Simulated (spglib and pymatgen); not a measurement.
## Zr3ZnN in Cmcm

Space group Cmcm (No. 63); a = 3.354 Å, b = 11.485 Å, c = 8.889 Å, α = β = γ = 90.00°

```tsv
atom	site	symmetry	x	y	z
Zr	8f	m..	0.0000	0.6264	0.0491
Zr	4c	m2m	0.0000	0.0502	0.7500
Zn	4c	m2m	0.0000	0.2553	0.2500
N	4a	2/m..	0.0000	0.0000	0.0000
```

**Question.** Generate every atomic position in the conventional cell.

**Answer.** 20 atoms, in fractional coordinates:

| atom | x | y | z |
|---|---|---|---|
| Zr | 0.0000 | 0.3736 | 0.5491 |
| Zr | 0.0000 | 0.3736 | 0.9509 |
| Zr | 0.0000 | 0.6264 | 0.0491 |
| Zr | 0.0000 | 0.6264 | 0.4509 |
| Zr | 0.5000 | 0.1264 | 0.0491 |
| Zr | 0.5000 | 0.1264 | 0.4509 |
| Zr | 0.5000 | 0.8736 | 0.5491 |
| Zr | 0.5000 | 0.8736 | 0.9509 |
| Zr | 0.0000 | 0.0502 | 0.7500 |
| Zr | 0.0000 | 0.9498 | 0.2500 |
| Zr | 0.5000 | 0.4498 | 0.2500 |
| Zr | 0.5000 | 0.5502 | 0.7500 |
| Zn | 0.0000 | 0.2553 | 0.2500 |
| Zn | 0.0000 | 0.7447 | 0.7500 |
| Zn | 0.5000 | 0.2447 | 0.7500 |
| Zn | 0.5000 | 0.7553 | 0.2500 |
| N | 0.0000 | 0.0000 | 0.0000 |
| N | 0.0000 | 0.0000 | 0.5000 |
| N | 0.5000 | 0.5000 | 0.0000 |
| N | 0.5000 | 0.5000 | 0.5000 |

The structure is the DFT-relaxed one (GGA, GGA+U or r2SCAN) of Materials Project entry mp-1014226. By spglib and pymatgen, symprec 0.01 Å.
